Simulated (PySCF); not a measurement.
Input for PySCF: R-HF/STO-3G on CH4BBrO (SMILES COBBr), a point of a torsion scan.

```python
from pyscf import gto, scf, dft, mp
from pyscf.data.elements import chemcore

mol = gto.M(
    atom='''
    C    -1.14847572    0.02494083    0.10807075
    O     0.05329701   -0.27768886   -0.55260832
    B     1.31726400   -0.25694438   -0.20496444
    Br    2.15055570    1.34665099    0.39862074
    H    -1.03684659    0.88884436    0.77316439
    H    -1.45645311   -0.84806521    0.68764131
    H    -1.90479407    0.24457569   -0.64652555
    H     2.02577392   -1.12275705   -0.56405296
    ''',
    basis='sto-3g',
    charge=0, spin=0, verbose=3, max_memory=1800)
mf = scf.RHF(mol)
mf.conv_tol = 1e-8
mf.max_cycle = 100
mf.kernel()
if not mf.converged:
    mf = mf.newton().run(mf.mo_coeff, mf.mo_occ)
```

Output:

```
converged SCF energy = -2682.6912934311
```

Self-consistency was reached.

Cost: roughly 0.7 core-seconds.
